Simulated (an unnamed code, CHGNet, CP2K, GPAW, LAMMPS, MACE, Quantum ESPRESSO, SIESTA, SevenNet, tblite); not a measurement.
# SIESTA on amorphous 63GeO2-24PbO-13Al2O3 (mol %) (115 atoms): settings against a plane-wave reference, part 2 of 2

Wanted: SIESTA inputs and outputs for amorphous 63GeO2-24PbO-13Al2O3 (mol %) (115 atoms), checked against a plane-wave reference.

Program: SIESTA 5.4.2; the method stands at each step. Banners, paths, timers and routine set-up lines are dropped from the logs unmarked, and long logs keep their key lines alone; longer cuts are marked. The potentials were converted by us to PSML.

So far. Step 2 (PBE, DZP, shift 0.01 Ry, mesh 500 Ry): Forces lie 41 % from the reference's. Step 3 (PBE, SZP, shift 0.01 Ry, mesh 500 Ry): Against the first run (41 %), the force difference from the reference is 58 %, with 1200 basis functions against 1660: the smaller basis costs accuracy.

**4. PBE, DZP, shift 0.01 Ry, mesh 200 Ry**

Method: Kohn-Sham DFT, PBE, PseudoDojo 0.4.1 norm-conserving pseudopotentials (converted to PSML), numerical atomic orbitals (DZP), diagonalisation.

File input.fdf:

```
SystemLabel cell
NumberOfAtoms 115
NumberOfSpecies 4
%block ChemicalSpeciesLabel
  1 32 Ge
  2 82 Pb
  3 13 Al
  4 8 O
%endblock ChemicalSpeciesLabel
LatticeConstant 1.0 Ang
%block LatticeVectors
  12.01659 0.00000 0.00000
  0.00000 12.01659 0.00000
  0.00000 0.00000 12.01659
%endblock LatticeVectors
PAO.BasisSize DZP
PAO.EnergyShift 0.01 Ry
XC.Functional GGA
XC.Authors PBE
MeshCutoff 200 Ry
%block kgrid_Monkhorst_Pack
  1 0 0 0.0
  0 1 0 0.0
  0 0 1 0.0
%endblock kgrid_Monkhorst_Pack
SolutionMethod diagon
OccupationFunction FD
ElectronicTemperature 580 K
SCF.Mixer.Method Pulay
SCF.Mixer.Weight 0.15
SCF.Mixer.History 8
SCF.Mix Hamiltonian
MaxSCFIterations 300
SCF.DM.Tolerance 1e-04
SCF.H.Tolerance 1.0e-3 eV
WriteForces T
Write.HirshfeldPop T
Write.VoronoiPop T
Write.DM F
Write.H F
XML.Write F
AtomicCoordinatesFormat Fractional
%block AtomicCoordinatesAndAtomicSpecies
[... 115 atom lines left out: the same atoms as in the first run ...]
%endblock AtomicCoordinatesAndAtomicSpecies
```

Command:

```console
$ OMP_NUM_THREADS=1 mpirun -np 2 siesta < input.fdf > output.txt
```

The log of the run:

```text
Version         : 5.4.2
reinit: System Name:
reinit: System Label: cell
initatom: Reading input for the pseudopotentials and atomic orbitals ----------
Species number:   1 Atomic number:   32 Label: Ge
Species number:   2 Atomic number:   82 Label: Pb
Species number:   3 Atomic number:   13 Label: Al
Species number:   4 Atomic number:    8 Label: O
Ground state valence configuration (from tables):   4s02  4p02  4d00  4f00
Ground state valence configuration (from tables):   6s02  6p02  6d00  5f00
[... lines left out ...]
        iscf     Eharris(eV)        E_KS(eV)     FreeEng(eV)     dDmax    Ef(eV) dHmax(eV)
[... lines left out ...]
SCF Convergence by DM+H criterion
[... lines left out ...]
SCF cycle converged after 13 iterations
[... lines left out ...]
   Max    2.958675
[... lines left out ...]
   Max    2.958675    constrained
Stress tensor Voigt[x,y,z,yz,xz,xy] (kbar):      -91.92      -70.57      -78.48        4.04        4.81       -6.06
[... lines left out ...]
siesta: FreeEng =   -108553.885904
[... lines left out ...]
siesta:         Fermi =      -4.794050
[... lines left out ...]
siesta:           0.05013215          0.06212707  eV/Ang**3
siesta:          80.32055884         99.53854021  kBar
    Orbital volume contribution        =          53.755752 eV
    (Free)E + p_basis*V_orbitals       =     -108500.130152 eV
    (Free)Eharris+ p_basis*V_orbitals  =     -108500.130154 eV
Hirshfeld Atomic Populations:
Atom #   charge [q] valence [e]  Species
     1     0.562167   13.437833  Ge
     2     0.561959   13.438041  Ge
     3     0.530720   13.469280  Ge
[...]
25     0.627672   13.372328  Pb
    26     0.602264   13.397736  Pb
    27     0.688972   13.311028  Pb
[...]
34     0.316171    2.683829  Al
    35     0.262045    2.737955  Al
    36     0.247868    2.752132  Al
[...]
44    -0.291284    6.291284  O
    45    -0.206378    6.206378  O
    46    -0.274006    6.274006  O
[...]
--------------------
 Total    -0.000027
Voronoi Atomic Populations:
Atom #   charge [q] valence [e]  Species
[...]
23     0.663570   13.336430  Ge
    24     0.632762   13.367238  Ge
[...]
32     0.624345   13.375655  Pb
    33     0.599262   13.400738  Pb
[...]
42     0.421339    2.578661  Al
    43     0.377430    2.622570  Al
[...]
114    -0.331700    6.331700  O
   115    -0.405131    6.405131  O
--------------------
 Total    -0.000029
```

Against the reference:

```
r.m.s. force component                           : 1.043 eV/Å
r.m.s. difference of force components            : 315.7 meV/Å
longest difference of force vectors              : 968.8 meV/Å
force difference over r.m.s. force               : 40.75 %
slope of forces against the reference's          : 1.324
correlation of force components                  : 0.983
gap (highest filled to lowest empty level) : 1.955 eV
gap difference                                   : -0.1928 eV
pressure                                         : 8.032 GPa
pressure difference                              : 4.332 GPa
energy less the same-level run's                 : -1.472 meV/atom
r.m.s. force difference from the same-level run  : 7.162 meV/Å
```

This run lies far from the reference in forces at the same functional.

Against the first run (41 %), the force difference from the reference is 41 %: the change moves forces by 7.2 meV/Å r.m.s., so most of the difference comes from elsewhere.

The difference per atom is largest on O (0.64 eV/Å on average, against 0.25 on Ge).

**5. The ladder**

Differences are against the plane-wave reference, forces as r.m.s. over components; share is that over the reference's r.m.s. force, slope the least-squares factor from reference forces to these. Total energies of different programs have different zeros and aren't compared.

```csv
run,"Δ force, r.m.s. (meV/Å)",share (%),slope,Δ pressure (GPa),Δ gap (eV),cores
reference,-,-,-,-,-,8
"SIESTA PBE, DZP, shift 0.01 Ry, mesh 500 Ry",317,40.9,1.324,4.31,-0.193,4
"SIESTA PBE, SZP, shift 0.01 Ry, mesh 500 Ry (coarse)",446,57.5,1.463,6.15,-0.256,2
"SIESTA PBE, DZP, shift 0.01 Ry, mesh 200 Ry",316,40.7,1.324,4.33,-0.193,2
```

Rows marked coarse were listed beforehand as settings not expected to be converged; some can still land near the reference.

Mean charges by element (e), by run and scheme:

```csv
run,scheme,Ge,Pb,Al,O
reference,Löwdin,+1.59,+1.13,+1.30,-0.79
"SIESTA PBE, DZP, shift 0.01 Ry, mesh 500 Ry",Hirshfeld,+0.53,+0.62,+0.28,-0.29
"SIESTA PBE, DZP, shift 0.01 Ry, mesh 200 Ry",Hirshfeld,+0.53,+0.62,+0.28,-0.29
```

The reference's Löwdin charges lack the electrons that the projection spills, 0.042 e an atom on average.

Within one program, basis, potentials and functional, energies share a zero. Each run against its twin at the usual cutoff or grid and solver:

```csv
run,twin,Δ energy (meV/atom),"Δ force, r.m.s. (meV/Å)"
"SIESTA PBE, DZP, shift 0.01 Ry, mesh 200 Ry","DZP, shift 0.01 Ry, mesh 500 Ry",-1.47,7.16
```

**6. What came out**

```
nearest in forces : a tie at 41 % of 2 runs: SIESTA PBE, DZP, shift 0.01 Ry, mesh 500 Ry; SIESTA PBE, DZP, shift 0.01 Ry, mesh 200 Ry
```

What this shows: The PBE runs in local orbitals, coarse settings apart, differ by 41 % in each run; basis, grid and potentials can all enter, and differences of this size make the forces unusable. Runs with settings chosen to be coarse differ by 58 % (SIESTA PBE, SZP, shift 0.01 Ry, mesh 500 Ry), their programs' other errors included. SIESTA PBE, SZP, shift 0.01 Ry, mesh 500 Ry stiffens the forces by a factor of 1.46 while following their directions (correlation 0.974); the slopes of the 3 SIESTA runs lie between 1.32 and 1.46; the difference isn't even, but is largest on one element. At the same functional, gaps differ from the reference's 2.15 eV by between -0.26 and -0.19 eV. In pressure, SIESTA PBE, SZP, shift 0.01 Ry, mesh 500 Ry misses by +6.1 GPa, at the same functional. Charges hang on scheme and program or settings: among these rows the mean for Ge runs from +0.53 to +1.59 e. The quench rate of 100 K/ps is many orders above laboratory rates, so the cell is likely richer in defects and strain than a real sample. The network of bonds at the start is that of the classical potential that made the cell, and needn't be the one that DFT or experiment would give. The reference's pressure of 3.7 GPa belongs to a cell and atoms that aren't relaxed at this level. The electronic-structure runs sample only Γ, in a cell whose shortest periodic width is 12 Å. Spin–orbit coupling is left out, which matters for the levels of the heavy elements.

[Also dropped from logs without a mark: logging warnings of Python, and SIESTA's first energy breakdown and zero terms.]

[Logs are printed without paths, hosts, clocks, repeated set-up lines and the standing remarks that a program may print on its own settings, such as how far it seeks lower states.]

[Hosts, paths, dates, database ids (printed as entryN), source tags and the programs' standing remarks are cut or masked in the printed files.]

[This study's Quantum ESPRESSO runs used version 7.5.]
